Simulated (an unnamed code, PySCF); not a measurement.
Isomers of C2H6O2Si: 1 is C(C(=O)O)[SiH3], 2 is [C@H]1([SiH2]OC1)O; one conformer of each (the lowest of an xTB search), B3LYP-D3(BJ)/def2-TZVP minima.
Isomer 1 (charge 0, multiplicity 1):
```xyz
11

O     -1.68545    -0.30089     1.41136
C     -1.23883    -0.20287     0.29745
O     -1.86768     0.50324    -0.67631
C      0.05358    -0.78037    -0.17968
Si     1.50253     0.43004     0.02647
H     -2.67312     0.87017    -0.27946
H      0.27259    -1.67025     0.40960
H     -0.01259    -1.04755    -1.23492
H      2.73632    -0.25166    -0.42621
H      1.27480     1.63761    -0.79648
H      1.63786     0.81251     1.44817
```
Isomer 2 (charge 0, multiplicity 1, Z-matrix in Å and degrees):
```
C
H 1 1.0891
O 1 1.4159 2 106.01
H 3 0.9633 1 109.48 2 166.49
C 1 1.5595 2 111.14 3 -128.03
H 5 1.0911 1 114.98 2 10.97
H 5 1.0930 6 109.40 1 -125.95
O 5 1.4594 6 109.41 7 -121.20
Si 8 1.6717 5 94.38 6 -129.73
H 9 1.4813 8 113.91 5 128.01
H 9 1.4877 10 108.74 8 -128.89
```

No zero-point or thermal terms.

Frozen-core correlation.

Run with the unnamed code (Gaussian basis) for Hartree–Fock, density functionals and correlated methods; PySCF for the dispersion terms. Values without a source in brackets are computed.

### Question
Estimate the electronic energy of isomer 2 less that of isomer 1 that B2PLYP-D3(BJ)/def2-TZVPP returns for this input.

### Answer
18.9 kcal/mol

The unnamed code is an electronic-structure program.
